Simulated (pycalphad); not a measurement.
All values are pycalphad results on the COST 507 light-alloy database (1999) (1 atm), not direct measurements. The database dates from 1999; later assessments differ in places, in temperatures and in the compounds included.

**Al-1.84Sn-0.69Zn (at.%): equilibrium cooling sequence**

| T (°C) | phases above | phases below |
|---|---|---|
| 646.6 | LIQUID | FCC_A1 + LIQUID |
| 224.5 | FCC_A1 + LIQUID | BCT_A5 + FCC_A1 + LIQUID |
| 224.2 | BCT_A5 + FCC_A1 + LIQUID | BCT_A5 + FCC_A1 |

Changes were sought between steps of 40 K, so a narrower field can be missed.

FCC_A1 is fcc; BCT_A5 is bct (Sn).
